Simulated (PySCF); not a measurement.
Gas-phase reaction: 3 SnF4 + 2 N = 3 SnF2 + 2 NF3

Computed with PySCF (xtb for GFN2) and rigid-rotor harmonic-oscillator thermochemistry at 1 bar. † marks an energy on the PBE0/def2-TZVP geometry and frequencies; other levels use their own. Open shells (unrestricted): N (multiplicity 4); the rest are closed-shell singlets. GFN2 has no spin-polarisation term. Sn: scalar-relativistic def2 core potential, no spin-orbit coupling. The harmonic model lacks anharmonicity and excited electronic states, which grow with temperature; levels with a mode under 35 cm⁻¹ are left out.

ΔH° and ΔS° at 298 K: GFN2-xTB -1375 kJ, 8 J/K; M06-2X/def2-TZVP† 479 kJ, 85 J/K; PBE0/def2-SVP† 192 kJ, 85 J/K; PBE0/def2-TZVP 303 kJ, 85 J/K; r2SCAN/def2-TZVP† 350 kJ, 85 J/K; LDA/def2-TZVP† -28 kJ, 85 J/K.

Problem. With the heat capacities included, give log10 K (1 bar) at 800, 1600, 1800, 2000, 2500 K from GFN2-xTB, M06-2X/def2-TZVP†, PBE0/def2-SVP†, PBE0/def2-TZVP, r2SCAN/def2-TZVP†, LDA/def2-TZVP†.

Solution. 
| T (K) | GFN2-xTB | M06-2X/def2-TZVP† | PBE0/def2-SVP† | PBE0/def2-TZVP | r2SCAN/def2-TZVP† | LDA/def2-TZVP† |
|---|---|---|---|---|---|---|
| 800 | 89.2 | -27.7 | -8.9 | -16.2 | -19.2 | 5.5 |
| 1600 | 43.3 | -13.0 | -3.6 | -7.2 | -8.8 | 3.6 |
| 1800 | 38.1 | -11.4 | -3.1 | -6.3 | -7.7 | 3.3 |
| 2000 | 33.9 | -10.2 | -2.7 | -5.6 | -6.8 | 3.1 |
| 2500 | 26.4 | -8.0 | -2.0 | -4.3 | -5.3 | 2.6 |
